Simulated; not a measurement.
Consider WTe2/WTe2/WTe2 (multilayer of trigonal-prismatic sheets).

The cell holds 9 atoms: 3 W and 6 Te. Cell: a = 3.441 Å, b = 3.441 Å, c = 57.300 Å, α = 90.0°, β = 90.0°, γ = 120.0°. Regions: layer 1 (WTe2), 3 atoms (1 W and 2 Te); layer 2 (WTe2), 3 atoms (1 W and 2 Te); layer 3 (WTe2), 3 atoms (1 W and 2 Te). Vacuum lies along c.

```xyz
9
Lattice="3.4406 0.0000 0.0000 -1.7203 2.9796 0.0000 0.0000 0.0000 57.3000" Properties=species:S:1:pos:R:3
W     0.0000    1.9864   21.9581
Te    1.7203    0.9932   23.7863
Te    1.7203    0.9932   20.1332
W     1.7203    0.9932   28.6500
Te    0.0000    1.9864   30.4744
Te    0.0000    1.9864   26.8256
W     0.0000    1.9864   35.3419
Te    1.7203    0.9932   37.1668
Te    1.7203    0.9932   33.5137
```

The structure was relaxed with PBEsol-D3(BJ). The runs that relaxed it are not among those shown. Spin-orbit coupling is left out unless a run names it. PAW set soft_2, made with PBE.

Gaps computed with an electronic-structure code without a self-energy: PBEsol 0.72 eV and PBEsol+SOC 0.61 eV.

Question: What gap should G0W0 on PBEsol give (9×9×1 mesh, 781 empty bands, screening to 70 eV, default PAW files)?

About 1.01 eV: on its mesh the run moves the gap from 0.84 eV by +0.28 eV, and the mesh misses the edges by 0.11 eV. Spin-orbit coupling is not in that value; its −0.12 eV at the PBEsol level would bring it to about 0.89 eV. Bands and cutoff are finite, so the gap is not at the basis limit. The miss can reach some tenths of an eV and take either sign; the mesh is an error of its own. The mesh in the plane is coarse for a sheet; gap and any exciton binding can still move on denser ones. The many-body steps are scalar-relativistic: spin-orbit coupling is not in them.

Wall times in the study that this comes from, which may hold more runs than are used here (Te2W, 9 atoms, cutoff 420 eV), all on 1 × NVIDIA H100 80GB HBM3 (shared by up to 6 runs) with 3 threads of AMD EPYC 7R13 (Zen 3), shared host:

| run | level | k-mesh | empty bands | screening cutoff | frequencies | wall time |
| --- | --- | --- | --- | --- | --- | --- |
| SCF and bands | PBEsol | 6×6×1 | – | – | – | 8.5 s |
| G0W0 | PBEsol | 9×9×1 | 781 | 70 eV | contour deformation | 3.4 min |
| SCF and bands | PBEsol, spin-orbit | 6×6×1 | – | – | – | 16 s |

[Paths, hosts, dates, memory and timing lines, banners, echoed tables and standing remarks are left out of the program output.]

[Logs are printed without paths, hosts, clocks, repeated set-up lines and the standing remarks that a program may print on its own settings, such as how far it seeks lower states.]

[Runs of the session that timed out or met a known fault of the program may be left out.]

[Cells called generated may have been cut or substituted from an entry of the Crystallography Open Database or the Materials Project.]

[Hosts, paths, dates, database ids (printed as entryN), source tags and the programs' standing remarks are cut or masked in the printed files.]
